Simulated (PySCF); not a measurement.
Gas-phase reaction: 2 SiF3 + SiO + O2 → 3 SiOF2

Method: PySCF energies plus ideal-gas RRHO corrections (1 bar). † marks an energy on the PBE0/def2-TZVP geometry and frequencies; other levels use their own. MP2 freezes the core. 6-31G* has spherical d functions here. Open shells (unrestricted): SiF3 (multiplicity 2), O2 (multiplicity 3); the rest are closed-shell singlets. B3LYP is the form with VWN-RPA correlation. SiOF2: computed as isolated molecules; such fragments, hydroxides, amides, oligomers or adducts are transient or little studied in the gas. MP2 isn't extrapolated to the basis-set limit; its ΔH°(298 K) is -534.2 kJ in def2-SVP and -643.2 kJ in def2-TZVPP. The harmonic model lacks anharmonicity and excited electronic states, which grow with temperature; levels with a mode under 35 cm⁻¹ are left out.

ΔH° and ΔS° at 298 K: B3LYP/6-31G* -501 kJ, -150 J/K; HF/6-31G* -375 kJ, -153 J/K; HF/def2-TZVP† -414 kJ, -151 J/K; MP2/def2-SVP† -534 kJ, -151 J/K.

Task: With the heat capacities included, give log10 K (1 bar) at 500, 1200, 1400, 1800, 2000 K from B3LYP/6-31G*, HF/6-31G*, HF/def2-TZVP†, MP2/def2-SVP†.

Result: 
```json
[
 {"T (K)": "500", "B3LYP/6-31G*": "44.4", "HF/6-31G*": "31.1", "HF/def2-TZVP†": "35.4", "MP2/def2-SVP†": "47.9"},
 {"T (K)": "1200", "B3LYP/6-31G*": "14.0", "HF/6-31G*": "8.3", "HF/def2-TZVP†": "10.2", "MP2/def2-SVP†": "15.4"},
 {"T (K)": "1400", "B3LYP/6-31G*": "10.9", "HF/6-31G*": "6.0", "HF/def2-TZVP†": "7.6", "MP2/def2-SVP†": "12.1"},
 {"T (K)": "1800", "B3LYP/6-31G*": "6.8", "HF/6-31G*": "2.9", "HF/def2-TZVP†": "4.2", "MP2/def2-SVP†": "7.7"},
 {"T (K)": "2000", "B3LYP/6-31G*": "5.3", "HF/6-31G*": "1.9", "HF/def2-TZVP†": "3.1", "MP2/def2-SVP†": "6.2"}
]
```
